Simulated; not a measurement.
**C on Cd(0001): change of the work function**

How does C on the fcc site change the work function of Cd(0001) as the layer fills?

Main program and level: unnamed code; plane-wave DFT, PBE, built-in PAW.

### 1. Set-up

The cell holds 4 atoms: 4 Cd. Its edges and angles: a = 2.980 Å, b = 2.980 Å, c = 26.430 Å, α = 90.0°, β = 90.0°, γ = 60.0°. Vacuum lies along c.

As a file:

```cif
data_structure
_symmetry_space_group_name_H-M 'P 1'
_symmetry_Int_Tables_number 1
_cell_length_a 2.9800
_cell_length_b 2.9800
_cell_length_c 26.4304
_cell_angle_alpha 90.000
_cell_angle_beta 90.000
_cell_angle_gamma 60.000
_cell_volume 203.27
loop_
_atom_site_label
_atom_site_type_symbol
_atom_site_fract_x
_atom_site_fract_y
_atom_site_fract_z
_atom_site_occupancy
Cd1 Cd 0.66667 0.66667 0.34052 1
Cd2 Cd 0.00000 0.00000 0.44684 1
Cd3 Cd 0.66667 0.66667 0.55316 1
Cd4 Cd 0.00000 0.00000 0.65948 1
```

### 2. The clean slab

The bare slab comes first, as the zero from which every change is counted. The two lowest layers are held at bulk places and the upper ones relax. The dipole correction removes the false field that a one-sided slab makes across the periodic vacuum, so each face gets a flat vacuum level of its own.

input.yaml

```yaml
crystal:
  lattice:
    - [2.98, 0.0, 0.0]
    - [1.49, 2.5807557033, 0.0]
    - [0.0, 0.0, 26.43042]
  atoms:
    - { symbol: Cd, position: [0.6666666667, 0.6666666667, 0.3405167228] }
    - { symbol: Cd, position: [0.0, 0.0, 0.4468389076] }
    - { symbol: Cd, position: [0.6666666667, 0.6666666667, 0.5531610924] }
    - { symbol: Cd, position: [0.0, 0.0, 0.6594832772] }
kpoints:
  mp_grid: { grid: [12, 12, 1] }
hamiltonian:
  xc: pbe
scf:
  occupations: { method: fermi_dirac, width: 0.1 }
  convergence: { dr2_threshold: 1.0e-08 }
efield:
  axis: 3
  dipole_correction: true
  ramp_position: 0.97
  ramp_width: 0.06
relax:
  f_tol: 0.02
  max_steps: 60
  constraints: [{ sites: [0, 1] }]
output:
  write_potential: true
  write_density: true
  volumetric_format: npy
```

Run with:

```sh
$ dft run input.yaml --threads 4 --pin off --max-ram 12288MiB --backend cpu --events-out ev --progress --plain --runs-dir out
```

Numbers of over 12 decimals in the logs are rounded to 6 here.

What it wrote:

```text
Engine: dft, aarch64-unknown-linux-gnu
Pseudopotentials: kind: paw
Pseudopotential: Cd, paw, valence charge 20, recommended cutoff 420 eV (normal), Cd.paw
Functional definition: PBE
  parameter kappa = 0.804
  parameter beta = 0.066725
  exchange = pbe_x(kappa = kappa, mu = beta*pi^2/3)
  correlation = pbe_c(beta = beta)
Crystal: 4 atoms, lattice volume = 203.267 Å³
Basis set: ecut = 420 eV, 3869 PW (Γ), exchange–correlation on 40×40×360 points (8 copies of the dense FFT grid, shifted against one another)
Bands: 48, of which v1, the nominal top of the filled ones, is band 40 counted from 1 (39 counted from 0)
Symmetry: 6 space group operations
k-points: 19 of 144 (time reversal used)
Non-local potential: Cd, projectors of the file, l = 0: 3, l = 1: 2, l = 2: 2, l = 3: 1
PAW form: soft (Blöchl's): semilocal exchange-correlation on the pseudo side does not see the compensation charge
PAW one-centre angular grid: Cd, 590 points (default); XC on 64 Gauss nodes
Initial density: superposition of atomic densities (neutral atoms: chi_scale 0, normalization atom), corrected by the library's trained network
Initial wavefunctions: pseudopotential atomic-orbital guess
Functional: x = pbe(κ = 0.804, μ = 0.219515), c = pbe(β = 0.066725)
SCF iter   1: F=—  HF=-33017.631585 eV  |F-HF|=—  |Δ(HF+E_count)|=         —  Δρ=1.38e-3  dr2=2.51e-2  ethr=1.77e-3  p=0.000 e·Å  D=1.02e-13 V/Å  ΔV_dip=-0.00 eV  dr2_dipole=2.74e-8  V_vac-E_F(+/−)=3.81/3.81 eV  ⟨swp⟩=9.7  Hψ=4053  notcnv=0  defer=7
efield: sawtooth ramp at fractional position 0.9700 (set: `efield.ramp_position`, or a place that a band, a saddle search or an elastic batch's reference lends), width 0.0600; the density the first Hamiltonian is built on has a dipole p = 0.000 e·Å; the dipole correction subtracts the counter field D = 1.02e-13 V/Å, which shifts the + side's vacuum level by -0.00 eV against the − side's; the planar-averaged density in the ramp window peaks in size at 1.8e-5 e/Å³
preconditioner: auto → LDOS  [metal: Δε(μ)=0.210 eV  Ē_g=12.060 eV  σ=0.100 eV  W_gap=0.42  n_scr=18 (ndim 8)  ℏωp=18.0 eV  f_vac=0.547  D(μ)=0.99/eV (n_scr^D=6)  β→1.0]
SCF iter   2: F=—  HF=-33017.633053 eV  |F-HF|=—  |Δ(HF+E_count)|=   1.47e-3  Δρ=1.55e-3  dr2=5.79e-3  ethr=3.14e-5  p=-0.000 e·Å  D=-5.86e-6 V/Å  ΔV_dip=0.00 eV  dr2_dipole=1.09e-8  V_vac-E_F(+/−)=3.72/3.72 eV  ⟨swp⟩=2.3  Hψ=1700  notcnv=0  defer=18
SCF iter   3: F=—  HF=-33017.631599 eV  |F-HF|=—  |Δ(HF+E_count)|=   1.45e-3  Δρ=5.09e-4  dr2=8.00e-4  ethr=7.23e-6  p=-0.000 e·Å  D=-3.26e-6 V/Å  ΔV_dip=0.00 eV  dr2_dipole=5.76e-10  V_vac-E_F(+/−)=3.72/3.72 eV  ⟨swp⟩=2.0  Hψ=1475  notcnv=0  defer=18
SCF iter   4: F=—  HF=-33017.631444 eV  |F-HF|=—  |Δ(HF+E_count)|=   1.55e-4  Δρ=7.81e-5  dr2=4.91e-5  ethr=1.00e-6  p=0.000 e·Å  D=8.08e-6 V/Å  ΔV_dip=-0.00 eV  dr2_dipole=3.78e-10  V_vac-E_F(+/−)=3.71/3.71 eV  ⟨swp⟩=2.0  Hψ=1332  notcnv=0  defer=18
SCF iter   5: F=—  HF=-33017.631454 eV  |F-HF|=—  |Δ(HF+E_count)|=   9.93e-6  Δρ=3.08e-5  dr2=2.76e-6  ethr=6.13e-8  p=-0.000 e·Å  D=-3.05e-6 V/Å  ΔV_dip=0.00 eV  dr2_dipole=9.82e-10  V_vac-E_F(+/−)=3.71/3.71 eV  ⟨swp⟩=2.0  Hψ=1307  notcnv=0  defer=18
SCF iter   6: F=—  HF=-33017.631501 eV  |F-HF|=—  |Δ(HF+E_count)|=   4.66e-5  Δρ=7.70e-6  dr2=9.15e-8  ethr=3.44e-9  p=0.000 e·Å  D=5.19e-7 V/Å  ΔV_dip=-0.00 eV  dr2_dipole=3.99e-10  V_vac-E_F(+/−)=3.71/3.71 eV  ⟨swp⟩=2.0  Hψ=1355  notcnv=0  defer=18
SCF iter   7: F=—  HF=-33017.631501 eV  |F-HF|=—  |Δ(HF+E_count)|=   2.15e-7  Δρ=3.63e-6  dr2=4.15e-8  ethr=1.25e-11  p=-0.000 e·Å  D=-1.17e-6 V/Å  ΔV_dip=0.00 eV  dr2_dipole=2.11e-11  V_vac-E_F(+/−)=3.71/3.71 eV  ⟨swp⟩=9.2  Hψ=5929  notcnv=0
SCF iter   8: F=-33017.631501 eV  HF=-33017.631501 eV  |F-HF|=2.42e-9  |Δ(HF+E_count)|=   4.41e-9  Δρ=6.27e-7  dr2=1.10e-9  ethr=1.25e-11  p=0.000 e·Å  D=1.48e-8 V/Å  ΔV_dip=-0.00 eV  dr2_dipole=7.64e-12  V_vac-E_F(+/−)=3.71/3.71 eV  ⟨swp⟩=6.1  Hψ=5506  notcnv=0
SCF 1 converged in 8 iterations: F = -33017.631501 eV  dr2 = 1.10e-9
  greatest PAW one-centre occupation: 1.000 electrons in one spin orbital (limit 2), on the Cd atom at site 1 (counted from 0), in its partial waves of l = 0
relax step   1: F+E_penalty+E_count = -33017.63150095 eV  Δ(F+E_penalty+E_count) = +0.000e0 eV  max|allowed force component| = 9.971e-2 eV/Å  Δτ_max = 0.0000 Å  (8 SCF iters, accepted)
Initial density: handed on by an earlier stage of this run
Initial wavefunctions: those handed on with the density
iter 1 solved again at ethr=1.49e-5 eV; its pass at ethr=3.10e-3 eV (dr2=1.19e-2 eV) is discarded
SCF iter   1: F=—  HF=-33017.639787 eV  |F-HF|=—  |Δ(HF+E_count)|=         —  Δρ=2.20e-3  dr2=9.88e-3  ethr=1.49e-5  p=0.000 e·Å  D=1.97e-8 V/Å  ΔV_dip=-0.00 eV  dr2_dipole=3.50e-4  V_vac-E_F(+/−)=3.76/3.76 eV  ⟨swp⟩=2.0  Hψ=3559  notcnv=0  defer=17
efield: sawtooth ramp at fractional position 0.9700 (set: `efield.ramp_position`, or a place that a band, a saddle search or an elastic batch's reference lends), width 0.0600; the density the first Hamiltonian is built on has a dipole p = 0.000 e·Å; the dipole correction subtracts the counter field D = 1.97e-8 V/Å, which shifts the + side's vacuum level by -0.00 eV against the − side's; the planar-averaged density in the ramp window peaks in size at 1.6e-7 e/Å³
preconditioner: auto → LDOS  [insulator: Δε(μ)=0.265 eV  Ē_g=12.018 eV  σ=0.100 eV  W_gap=0.52  n_scr=18 (ndim 8)  ℏωp=18.0 eV  f_vac=0.541  D(μ)=0.80/eV (n_scr^D=6)  ε∞_Penn≈3.3  β→1.0]
SCF iter   2: F=—  HF=-33017.642233 eV  |F-HF|=—  |Δ(HF+E_count)|=   2.45e-3  Δρ=1.25e-3  dr2=9.75e-3  ethr=1.24e-5  p=0.004 e·Å  D=3.68e-3 V/Å  ΔV_dip=-0.10 eV  dr2_dipole=1.16e-3  V_vac-E_F(+/−)=3.62/3.72 eV  ⟨swp⟩=2.1  Hψ=1483  notcnv=0  defer=17
SCF iter   3: F=—  HF=-33017.640531 eV  |F-HF|=—  |Δ(HF+E_count)|=   1.70e-3  Δρ=3.04e-4  dr2=2.91e-4  ethr=1.22e-5  p=0.001 e·Å  D=1.25e-3 V/Å  ΔV_dip=-0.03 eV  dr2_dipole=3.18e-6  V_vac-E_F(+/−)=3.69/3.73 eV  ⟨swp⟩=2.0  Hψ=1374  notcnv=0  defer=17
SCF iter   4: F=—  HF=-33017.640554 eV  |F-HF|=—  |Δ(HF+E_count)|=   2.31e-5  Δρ=1.41e-4  dr2=8.73e-5  ethr=3.64e-7  p=0.002 e·Å  D=1.68e-3 V/Å  ΔV_dip=-0.04 eV  dr2_dipole=4.05e-6  V_vac-E_F(+/−)=3.68/3.72 eV  ⟨swp⟩=2.0  Hψ=1433  notcnv=0  defer=17
SCF iter   5: F=—  HF=-33017.640490 eV  |F-HF|=—  |Δ(HF+E_count)|=   6.45e-5  Δρ=2.05e-5  dr2=1.26e-6  ethr=1.09e-7  p=0.002 e·Å  D=1.57e-3 V/Å  ΔV_dip=-0.04 eV  dr2_dipole=1.77e-8  V_vac-E_F(+/−)=3.68/3.72 eV  ⟨swp⟩=2.0  Hψ=1350  notcnv=0  defer=17
SCF iter   6: F=—  HF=-33017.640549 eV  |F-HF|=—  |Δ(HF+E_count)|=   5.89e-5  Δρ=8.06e-6  dr2=1.18e-7  ethr=1.57e-9  p=0.002 e·Å  D=1.60e-3 V/Å  ΔV_dip=-0.04 eV  dr2_dipole=9.73e-9  V_vac-E_F(+/−)=3.68/3.72 eV  ⟨swp⟩=2.3  Hψ=1458  notcnv=0  defer=17
SCF iter   7: F=-33017.640549 eV  HF=-33017.640549 eV  |F-HF|=9.48e-9  |Δ(HF+E_count)|=   1.14e-7  Δρ=1.99e-6  dr2=6.08e-9  ethr=1.25e-11  p=0.002 e·Å  D=1.60e-3 V/Å  ΔV_dip=-0.04 eV  dr2_dipole=1.46e-10  V_vac-E_F(+/−)=3.68/3.72 eV  ⟨swp⟩=7.0  Hψ=6002  notcnv=0
SCF 2 converged in 7 iterations: F = -33017.640549 eV  dr2 = 6.08e-9
relax step   2: F+E_penalty+E_count = -33017.64054892 eV  Δ(F+E_penalty+E_count) = -9.048e-3 eV  max|allowed force component| = 6.113e-3 eV/Å  Δτ_max = 0.1781 Å  (7 SCF iters, accepted)
NSCF: frozen V_eff on 19 k-points
the band table was solved once a step of the walk had ended and its energy, with any forces and stress, was formed, with the checks that follow a solve (4448 applications of the Hamiltonian). They found nothing against the state; the energy, forces and stress were not computed again (output.eigenvalues in the input reference)
WARN: The output density's exchange-correlation potential varies sharply where the density is thin. Do not read a vacuum level from v_tot or v_xc, or from such a field of the output density. On a cell that repeats whose density bears no net charge and no dipole along the vacuum's axis use v_es (v_loc + v_h of the components); under efield.dipole_correction with no amplitude use v_es + v_field, which holds any externa [...]
SCF converged after 7 iterations
Free energy (F): -33017.640549 eV
Harris-Foulkes:  -33017.640549 eV  (|F-HF|=9.48e-9)
Internal energy: -33017.612923 eV  (E = F + TS)
E sigma→0 (E₀):  -33017.626736 eV
Entropy (-TS):   -0.027626 eV (-6.906 meV/atom)
Fermi energy:    4.144537 eV
Dipole field:    D = 0.001585 V/Å  (p = 0.001780 e·Å, saw-weighted, corrected)
Work function:   Φ+ = 3.6822 eV   Φ− = 3.7241 eV
Levels:          The Fermi level and band energies are counted from a zero that moves with the ramp; work functions are not
--- Per-component energies (eV) ---
  E_band       = -2421.040272
  E_kinetic    = 2018.443871
  E_local      = -122192.253501  (includes V_loc(G=0)·N_el)
  E_nonlocal   = 127.807343
  E_hartree    = 60332.743479
  E_xc         = -708.090271
  E_vxc        = -888.068332  (∫ρ·V_xc dr)
  E_paw        = -16327.742719  (= ΣΔE_a)
  E_vpaw       = -2152.442978  (= ΣTr[D̂ρ^β])
  E_aug_tail   = 0.000057  (compensation charges beyond the density's cutoff)
  E_efield     = 0.000001  (sawtooth field / dipole correction)
  E_vefield    = -0.008576  (∫n·V_field dr)
  E_ewald      = 43731.478817
  E_smearing   = -0.027626  (= −TS)
  E_closure    = -0.000000  (closes the sum)
  Σ components = -33017.640549   (vs F -33017.640549, Δ=0.00e0)
--- Forces (eV/Å), atoms counted from 1 ---
  atom   1  Cd    -0.00000000     0.00000000    -0.09624123
  atom   2  Cd     0.00000000    -0.00000000     0.08841242
  atom   3  Cd    -0.00000000     0.00000000     0.00611291
  atom   4  Cd     0.00000000    -0.00000000     0.00171184
  max |Σ_I F_I| component: 4.05e-6 eV/Å
--- Band table (eV; the first three rows and the last of 19) ---
  k-point 0: bands = [... 36 lower, -4.3256, -3.5061, -2.1098, -0.3551, 1.9971, 4.3475, 6.6311, 7.6312, ... 4 higher]
  k-point 1: bands = [... 36 lower, -4.1380, -3.3226, -1.9397, -0.2189, 2.2308, 4.5289, 6.7877, 7.7903, ... 4 higher]
  k-point 2: bands = [... 36 lower, -3.6322, -2.8059, -1.4444, 0.1986, 2.8961, 5.0628, 7.2534, 8.2656, ... 4 higher]
  k-point 18: bands = [... 36 lower, 4.4533, 4.4803, 4.8892, 5.1523, 5.1844, 5.6216, 6.3324, 6.3553, ... 4 higher]
--- Relaxed structure (2 steps of the walk, 2 accepted, 0 SCFs on fresh bases) ---
  F+E_penalty+E_count = -33017.64054892 eV   max|allowed force component| = 6.113e-3 eV/Å
  atoms:
    - { symbol: Cd, position: [0.666667, 0.666667, 0.3405167228] }
    - { symbol: Cd, position: [0.0, 0.0, 0.446839] }
    - { symbol: Cd, position: [0.666667, 0.666667, 0.556665] }
    - { symbol: Cd, position: [2.211251935999446e-18, 0, 0.666220] }
```

Wall time 8.9 s (4 threads of Arm Neoverse V1, shared host); peak memory 0.54 GiB.

The steps of the relaxation:

```csv
step,energy less that of the first step (eV),largest force component (eV/Å)
1,0.0000,0.0997
2,-0.0090,0.0061
```

The run keeps the 6 symmetry operations that it works with, so distortions that break them were not tested.

The atoms that moved most (Å):

```csv
atom,dx,dy,dz,length
Cd4,0.000,0.000,0.178,0.178
Cd3,0.000,0.000,0.093,0.093
```

Numbers from this step:

```
energy at zero smearing        : -33017.6267 eV
work function, upper face      : 3.682 eV
work function, lower face      : 3.724 eV
dipole along the normal        : 0.001780 e·Å
step between the vacuum levels : -0.04189 eV
```

Running mean over 2.81 Å of the planar mean; the ramp of the sawtooth is left out. Table of electron's electrostatic potential energy less the Fermi level by z:

```csv
z (Å),electron's electrostatic potential energy less the Fermi level (eV)
4,3.72
5,3.71
6,3.60
7,2.15
8,-2.61
9,-4.70
10,-4.84
11,-4.87
12,-4.81
13,-4.44
14,-4.61
15,-4.76
16,-4.41
17,-4.61
18,-4.37
19,-0.693
20,3.10
21,3.64
22,3.68
23,3.68
```

The relaxation took 2 steps and lowered the energy by 0.0090 eV; the largest force on the free atoms ends at 0.0061 eV/Å.

The work function of the upper face is 3.68 eV.

(Part 1 of 5 ends here.)

[Logs are printed without paths, hosts, clocks, repeated set-up lines and the standing remarks that a program may print on its own settings, such as how far it seeks lower states.]

[Hosts, paths, dates, database ids (printed as entryN), source tags and the programs' standing remarks are cut or masked in the printed files.]

[Maps of the electrostatic potential energy from the program leave out the sawtooth potential of an applied field or a dipole correction, so their vacuum need not be flat; planar profiles and work functions include it.]
